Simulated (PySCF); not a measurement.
Gas-phase reaction: CH4 + 5 C3H4 (allene) ⇌ 4 C4H6 (butadiene)

Energies from PySCF, thermal terms from the rigid-rotor harmonic-oscillator model, ideal gas at 1 bar. Table values come from the NASA 1993 polynomials. † marks an energy on the PBE0/def2-TZVP geometry and frequencies; other levels use their own. MP2 freezes the core. 6-31G* has spherical d functions here. All species are closed-shell singlets. B3LYP is the form with VWN-RPA correlation. MP2 isn't extrapolated to the basis-set limit; its ΔH°(298 K) is -472.8 kJ in def2-SVP and -449.0 kJ in def2-TZVPP. The harmonic model lacks anharmonicity and excited electronic states, which grow with temperature; levels with a mode under 35 cm⁻¹ are left out. Internal rotation in C4H6 (butadiene) is treated as a harmonic vibration of one conformer, which makes the entropy rough.

ΔH° and ΔS° at 298 K: table -440 kJ, -289 J/K; B3LYP/6-31G* -389 kJ, -291 J/K; HF/def2-TZVP† -400 kJ, -292 J/K; M06-2X/def2-TZVP† -390 kJ, -292 J/K; MP2/def2-SVP† -473 kJ, -292 J/K.

Question: With the heat capacities included, give log10 K at 600, 800, 1600, 1800, 2500 K for each.

Answer: 
```csv
T (K),table,B3LYP/6-31G*,HF/def2-TZVP†,M06-2X/def2-TZVP†,MP2/def2-SVP†
600,23.3,18.5,19.4,18.5,25.7
800,13.9,10.0,10.6,10.0,15.4
1600,0.2,-2.4,-2.2,-2.5,0.2
1800,-1.2,-3.7,-3.6,-3.9,-1.5
2500,-4.2,-6.6,-6.5,-6.8,-5.0
```
Ten kJ in ΔG° is worth 0.87 decades in K at 600 K and 0.21 at 2500 K. Holding ΔH° and ΔS° at their 298 K values would give -5.9 (table), -7.1 (B3LYP/6-31G*), -6.9 (HF/def2-TZVP†) at 2500 K.
